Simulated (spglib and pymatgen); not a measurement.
## NdGePd₂ in Pnma

Space group Pnma (No. 62); a = 7.6182 Å, b = 7.0367 Å, c = 5.7376 Å, α = β = γ = 90.00°

```csv
atom,site,symmetry,x,y,z
Nd,4c,.m.,0.0323,0.7500,0.3504
Ge,4c,.m.,0.1230,0.2500,0.1504
Pd,8d,1,0.3224,0.0523,0.4116
```

Problem. Generate every atomic position in the conventional cell.

Solution. 16 atoms, in fractional coordinates:

```
atom       x       y       z
----  ------  ------  ------
Nd    0.0323  0.7500  0.3504
Nd    0.4677  0.2500  0.8504
Nd    0.5323  0.7500  0.1496
Nd    0.9677  0.2500  0.6496
Ge    0.1230  0.2500  0.1504
Ge    0.3770  0.7500  0.6504
Ge    0.6230  0.2500  0.3496
Ge    0.8770  0.7500  0.8496
Pd    0.1776  0.5523  0.9116
Pd    0.1776  0.9477  0.9116
Pd    0.3224  0.0523  0.4116
Pd    0.3224  0.4477  0.4116
Pd    0.6776  0.5523  0.5884
Pd    0.6776  0.9477  0.5884
Pd    0.8224  0.0523  0.0884
Pd    0.8224  0.4477  0.0884
```

Coordinates from mp-1105807 of the Materials Project (computed, not measured). Worked out with spglib and pymatgen to 0.01 Å.
